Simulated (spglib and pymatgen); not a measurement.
ScHO2 in Pnma

Space group Pnma (No. 62); a = 10.3150 Å, b = 3.2196 Å, c = 4.7673 Å, α = β = γ = 90.00°

| atom | site | symmetry | x | y | z |
|---|---|---|---|---|---|
| Sc | 4c | .m. | 0.3557 | 0.2500 | 0.4276 |
| H | 4c | .m. | 0.0925 | 0.2500 | 0.3860 |
| O | 4c | .m. | 0.1941 | 0.2500 | 0.6814 |
| O | 4c | .m. | 0.0597 | 0.2500 | 0.1910 |

What layers does a cut along (001) meet, and what is the surface unit cell?

Surface mesh 3.220 Å × 10.315 Å, angle 90.0°, area 33.21 Å². The stacking repeats (up to a lateral shift) every 4.767 Å. Layers (atoms within 0.1 Å grouped), per mesh:

```tsv
layer	height (Å)	atoms	gap to next (Å)
1	0.00	Sc	0.20
2	0.20	H	0.34
3	0.54	O2	0.61
4	1.15	O2	0.34
5	1.49	H	0.20
6	1.69	Sc	0.69
7	2.38	Sc	0.20
8	2.58	H	0.34
9	2.93	O2	0.61
10	3.53	O2	0.34
11	3.88	H	0.20
12	4.08	Sc	0.69
```

The structure is the DFT-relaxed one (GGA, GGA+U or r2SCAN) of Materials Project entry mp-625663. Worked out with spglib and pymatgen to 0.01 Å.
